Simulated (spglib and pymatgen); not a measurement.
Er$_{5}$BiPt$_{2}$ structure problem

A powder of Er5BiPt2 is tetragonal.

Simulated powder pattern, Cu Kα, λ = 1.54184 Å (kinematic, ideal powder, no thermal factors, no anomalous dispersion; the 18 strongest lines at most, above 1 %, up to 2θ = 90°):

```
2θ (°)  I/Imax (%)
------  ----------
13.01           14
20.88          8.1
30.98           19
32.62          100
32.86           11
35.18           23
36.87           64
42.31           26
52.97          9.0
53.14          9.5
53.89           11
57.50          9.3
67.09           20
68.77           17
68.91          6.5
73.75          6.6
74.96          7.2
82.91          9.1
```

What lattice and cell parameters give these lines?

Centring I, a = b = 7.7085 Å, c = 13.6097 Å, α = β = γ = 90.00°. Lines: 13.01° (002), 20.88° (112), 30.98° (114), 32.62° (213), 32.86° (220), 35.18° (204), 36.87° (310), 42.31° (215), 52.97° (413), 53.14° (420), 53.89° (008), 57.50° (334), 67.09° (318), 68.77° (523), 68.91° (440), 73.75° (600), 74.96° (525), 82.91° (2 1 11). The structure behind the pattern has space group I4/mcm (No. 140); the lines alone need not fix it.

The structure is the DFT-relaxed one (GGA, GGA+U or r2SCAN) of Materials Project entry mp-31462. Analysis: spglib and pymatgen, 0.01 Å.
